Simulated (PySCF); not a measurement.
Level of theory: PBE-D3(BJ)/def2-SVP // B3LYP-D3(BJ)/def2-SVP (PySCF 2.14.0). Gas-phase values, no solvent. One relaxed conformer stands for a flexible species; it need not be the lowest. Excitations are Tamm–Dancoff values on a coarser integration grid. The basis has no diffuse functions, so Rydberg states are missing or too high.

Reference species (SMILES): `Oc1ccc(O)cc1` (H–O–C–C torsion 0°, C–C–O–H torsion -180°) (neutral, multiplicity 1).

| Property | Value |
|---|---|
| hole reorganisation energy (four-point) | 0.440 eV |
| T1 excitation (TDA) | 3.36 eV |

Changed species: `Fc1ccc(F)cc1` (X = fluoro; the reference has X = hydroxy).

**Question.** Give the shifts of the hole reorganisation energy (four-point) and T1 excitation (TDA).

**Answer.** the hole reorganisation energy (four-point) is nearly the same; the T1 excitation (TDA) goes up by 0.62 eV, to 3.98 eV.
